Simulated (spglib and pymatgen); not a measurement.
Space group Pnma (No. 62); a = 12.279 Å, b = 4.024 Å, c = 13.162 Å, α = β = γ = 90.00°

```
atom  site  symmetry       x       y       z
----  ----  --------  ------  ------  ------
Nd      4c       .m.  0.2195  0.2500  0.8655
Nd      4c       .m.  0.0428  0.2500  0.1482
Nd      4c       .m.  0.0793  0.2500  0.6285
S       4c       .m.  0.2716  0.2500  0.1961
S       4c       .m.  0.0848  0.2500  0.3940
S       4c       .m.  0.3630  0.2500  0.4949
N       4c       .m.  0.0437  0.2500  0.7979
```

**Question.** Generate every atomic position in the conventional cell.

**Answer.** 28 atoms, in fractional coordinates:

| atom | x | y | z |
|---|---|---|---|
| Nd | 0.2195 | 0.2500 | 0.8655 |
| Nd | 0.2805 | 0.7500 | 0.3655 |
| Nd | 0.7195 | 0.2500 | 0.6345 |
| Nd | 0.7805 | 0.7500 | 0.1345 |
| Nd | 0.0428 | 0.2500 | 0.1482 |
| Nd | 0.4572 | 0.7500 | 0.6482 |
| Nd | 0.5428 | 0.2500 | 0.3518 |
| Nd | 0.9572 | 0.7500 | 0.8518 |
| Nd | 0.0793 | 0.2500 | 0.6285 |
| Nd | 0.4207 | 0.7500 | 0.1285 |
| Nd | 0.5793 | 0.2500 | 0.8715 |
| Nd | 0.9207 | 0.7500 | 0.3715 |
| S | 0.2284 | 0.7500 | 0.6961 |
| S | 0.2716 | 0.2500 | 0.1961 |
| S | 0.7284 | 0.7500 | 0.8039 |
| S | 0.7716 | 0.2500 | 0.3039 |
| S | 0.0848 | 0.2500 | 0.3940 |
| S | 0.4152 | 0.7500 | 0.8940 |
| S | 0.5848 | 0.2500 | 0.1060 |
| S | 0.9152 | 0.7500 | 0.6060 |
| S | 0.1370 | 0.7500 | 0.9949 |
| S | 0.3630 | 0.2500 | 0.4949 |
| S | 0.6370 | 0.7500 | 0.5051 |
| S | 0.8630 | 0.2500 | 0.0051 |
| N | 0.0437 | 0.2500 | 0.7979 |
| N | 0.4563 | 0.7500 | 0.2979 |
| N | 0.5437 | 0.2500 | 0.7021 |
| N | 0.9563 | 0.7500 | 0.2021 |

The structure is the DFT-relaxed one (GGA, GGA+U or r2SCAN) of Materials Project entry mp-554001. (spglib and pymatgen; tolerance 0.01 Å.)
